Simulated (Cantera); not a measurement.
Predominance diagram of Li at 1550 K against the partial pressures of O2 and F2 (log10, bar). Standard-state values (1 bar) from the NASA 1993 polynomials, evaluated with Cantera. Candidates: Li(l), LiF(l), Li2O(s). Only these pure phases compete in this equilibrium. Not in the tables: the peroxide.

**Question.** Which phase is stable at these pairs, and which metal-bearing vapour leads over it? (0, -8.5); (-15, -25); (-1.1, -1.4); (-15, -17.9); (0, -25); (-6.4, -17.9); (-15, -10.8)

**Answer.** 
```tsv
log p(O2)	log p(F2)	phase	chief vapour	log p (bar)
0	-8.5	LiF(l)	LiF	-1.8
-15	-25	LiF(l)	LiF	-1.8
-1.1	-1.4	LiF(l)	LiF	-1.8
-15	-17.9	LiF(l)	LiF	-1.8
0	-25	Li2O(s)	LiF	-4.7
-6.4	-17.9	LiF(l)	LiF	-1.8
-15	-10.8	LiF(l)	LiF	-1.8
```
